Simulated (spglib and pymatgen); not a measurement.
Sr2GdMoO6: monoclinic, a = 5.8982 Å, b = 5.9822 Å, c = 10.1552 Å, α = 90.00°, β = 124.81°, γ = 90.00°.

Question: Give the spacings of the planes (-2 3 0) and (332) and the angle between them.

Answer: d(-2 3 0) = 1.539 Å, d(332) = 1.077 Å, angle between normals 95.8°; both lie in the zone [6 4 -15].

Question: Compute d for (221) and (210) and their interplanar angle.

Answer: d(221) = 1.683 Å, d(210) = 2.245 Å, angle between normals 15.9°; both lie in the zone [-1 2 -2].

Question: Give the spacings of the planes (113) and (0 -1 1) and the angle between them.

Answer: d(113) = 1.874 Å, d(0 -1 1) = 4.861 Å, angle between normals 74.5°; both lie in the zone [4 -1 -1].

Coordinates from mp-1105454 of the Materials Project (computed, not measured). Analysis: spglib and pymatgen, 0.01 Å.
